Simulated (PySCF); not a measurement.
Homolysis of single bonds, series Ga NH2-SiH3. Isolated molecules, 0 K electronic values unless said otherwise. One relaxed conformer stands for each flexible species; it need not be the lowest. Strings in code marks are SMILES.

The dipole moment from two functionals at the same geometries (r2SCAN-D4/def2-TZVP), both in PySCF: PBE-D3(BJ)/def2-TZVP and r2SCAN-D4/def2-TZVP. 

```tsv
species	r2SCAN-D4/def2-TZVP (D)
radical fragment (`[NH2]`)	1.95
radical fragment (`[SiH3]`)	0.05
radical fragment (`[SiH3][Ga][SiH3]`)	0.31
whole molecule (`[Ga]([SiH3])([SiH3])[SiH3]`)	0.08
```

Problem. What does PBE-D3(BJ)/def2-TZVP give for each?

Solution. 
- radical fragment (`[NH2]`): 1.91
- radical fragment (`[SiH3]`): 0.01
- radical fragment (`[SiH3][Ga][SiH3]`): 0.32
- whole molecule (`[Ga]([SiH3])([SiH3])[SiH3]`): 0.07
Over these rows, drawn at random from the members with no instability flagged (it was tested for open shells, ions and some series alone), PBE minus r2SCAN-D4: mean -0.02 D, from -0.04 D to +0.01 D.
